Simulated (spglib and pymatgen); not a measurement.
TcSO₆F in P2₁/c

Space group P2₁/c (No. 14); a = 7.318 Å, b = 8.349 Å, c = 9.255 Å, α = 90.00°, β = 97.27°, γ = 90.00°

```
atom  site  symmetry       x       y       z
----  ----  --------  ------  ------  ------
Tc      4e         1  0.2541  0.1532  0.3458
S       4e         1  0.9147  0.2751  0.0736
O       4e         1  0.4127  0.0956  0.2365
O       4e         1  0.0336  0.1518  0.1473
O       4e         1  0.3519  0.3894  0.0189
O       4e         1  0.0288  0.6651  0.0617
O       4e         1  0.2514  0.3570  0.3373
O       4e         1  0.1401  0.8977  0.3280
F       4e         1  0.7317  0.1819  0.0205
```

### Question
Decompose the zone-centre vibrations into irreducible representations and say which are IR or Raman active.

### Answer
Point group 2/m, 36 atoms in the primitive cell, 108 modes. Γ = 27Ag + 27Bg + 27Au + 27Bu. Acoustic: Au + 2Bu. IR active: 26Au + 25Bu. Raman active: 27Ag + 27Bg. Silent: none. (Labels as in phonopy's character tables, standard setting.)

The structure is the DFT-relaxed one (GGA, GGA+U or r2SCAN) of Materials Project entry mp-561392. (spglib and pymatgen; tolerance 0.01 Å.)
